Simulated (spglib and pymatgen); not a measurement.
```cif
data_Bi2
_chemical_formula_sum 'Bi2'
_space_group_name_H-M_alt 'Im-3m'
_space_group_IT_number 229
_space_group_name_Hall '-I 4 2 3'
_cell_length_a 3.96286
_cell_length_b 3.96286
_cell_length_c 3.96286
_cell_angle_alpha 90.000
_cell_angle_beta 90.000
_cell_angle_gamma 90.000
loop_
_atom_site_label
_atom_site_type_symbol
_atom_site_symmetry_multiplicity
_atom_site_Wyckoff_symbol
_atom_site_fract_x
_atom_site_fract_y
_atom_site_fract_z
_atom_site_occupancy
Bi1 Bi 2 a 0.00000 0.00000 0.00000 1
```

Q: How many optical modes are there at Γ, of which symmetry, and which show in IR and Raman spectra?

A: Point group m-3m, 1 atom in the primitive cell, 3 modes. Γ = T1u. Acoustic: T1u. IR active: none. Raman active: none. Silent: none. (Labels as in phonopy's character tables, standard setting.)

Structure: Materials Project mp-568610, relaxed with DFT. (spglib and pymatgen; tolerance 0.01 Å.)
